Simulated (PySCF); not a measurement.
Gas-phase reaction: 2 SnH2 + 6 Cl ⇌ 2 SnHCl3 + H2

Energies from PySCF, thermal terms from the rigid-rotor harmonic-oscillator model, ideal gas at 1 bar. † marks an energy on the PBE0/def2-TZVP geometry and frequencies. CCSD(T) freezes the core. Open shells (unrestricted): Cl (multiplicity 2, electronic degeneracy 6); the rest are closed-shell singlets. Spin-orbit splitting is ignored; it lowers the true energy and changes the entropy of Cl. B3LYP is the form with VWN-RPA correlation. Sn: scalar-relativistic def2 core potential, no spin-orbit coupling. SnH2, SnHCl3: computed as isolated molecules; such fragments, hydroxides, amides, oligomers or adducts are transient or little studied in the gas. CCSD(T) isn't extrapolated to the basis-set limit; its ΔH°(298 K) is -1693.0 kJ in def2-SVP and -1820.0 kJ in def2-TZVPP. The harmonic model lacks anharmonicity and excited electronic states, which grow with temperature; levels with a mode under 35 cm⁻¹ are left out. Soft modes under 120 cm⁻¹ make the harmonic entropy rough for SnHCl3.

ΔH° and ΔS° at 298 K: B3LYP/def2-TZVP† -1767 kJ, -647 J/K; CCSD(T)/def2-SVP† -1693 kJ, -647 J/K; CCSD(T)/def2-TZVPP† -1820 kJ, -647 J/K; M06-2X/def2-TZVP† -1961 kJ, -647 J/K.

Question: With the heat capacities included, give log10 K (1 bar) at 600, 800, 1200, 1400, 1600 K from B3LYP/def2-TZVP†, CCSD(T)/def2-SVP†, CCSD(T)/def2-TZVPP†, M06-2X/def2-TZVP†.

Answer: 
| T (K) | B3LYP/def2-TZVP† | CCSD(T)/def2-SVP† | CCSD(T)/def2-TZVPP† | M06-2X/def2-TZVP† |
|---|---|---|---|---|
| 600 | 120.2 | 113.7 | 124.7 | 137.0 |
| 800 | 81.8 | 76.9 | 85.2 | 94.4 |
| 1200 | 43.4 | 40.2 | 45.7 | 51.9 |
| 1400 | 32.5 | 29.7 | 34.5 | 39.7 |
| 1600 | 24.3 | 21.9 | 26.0 | 30.6 |
